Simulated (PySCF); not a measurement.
Gas-phase reaction: 3 SnH4 + SnF3 + F → 4 SnH3F

Computed with PySCF and rigid-rotor harmonic-oscillator thermochemistry at 1 bar. † marks an energy on the PBE0/def2-TZVP geometry and frequencies; other levels use their own. MP2 freezes the core. Open shells (unrestricted): SnF3 (multiplicity 2), F (multiplicity 2, electronic degeneracy 6); the rest are closed-shell singlets. Spin-orbit splitting is ignored; it lowers the true energy and changes the entropy of F. Sn: scalar-relativistic def2 core potential, no spin-orbit coupling. SnF3, SnH3F: computed as isolated molecules; such fragments, hydroxides, amides, oligomers or adducts are transient or little studied in the gas. MP2 isn't extrapolated to the basis-set limit; its ΔH°(298 K) is -459.8 kJ in def2-SVP and -491.5 kJ in def2-TZVPP. The harmonic model lacks anharmonicity and excited electronic states, which grow with temperature; levels with a mode under 35 cm⁻¹ are left out.

ΔH° and ΔS° at 298 K: MP2/def2-SVP† -460 kJ, -104 J/K; PBE/def2-SVP -447 kJ, -107 J/K; PBE/def2-TZVP† -465 kJ, -104 J/K.

Task: With the heat capacities included, give log10 K (1 bar) at 600, 800, 1800, 2000, 2500 K from MP2/def2-SVP†, PBE/def2-SVP, PBE/def2-TZVP†.

Result: 
```csv
T (K),MP2/def2-SVP†,PBE/def2-SVP,PBE/def2-TZVP†
600,34.6,33.3,35.1
800,24.6,23.5,24.9
1800,7.9,7.4,8.1
2000,6.6,6.1,6.7
2500,4.2,3.8,4.3
```
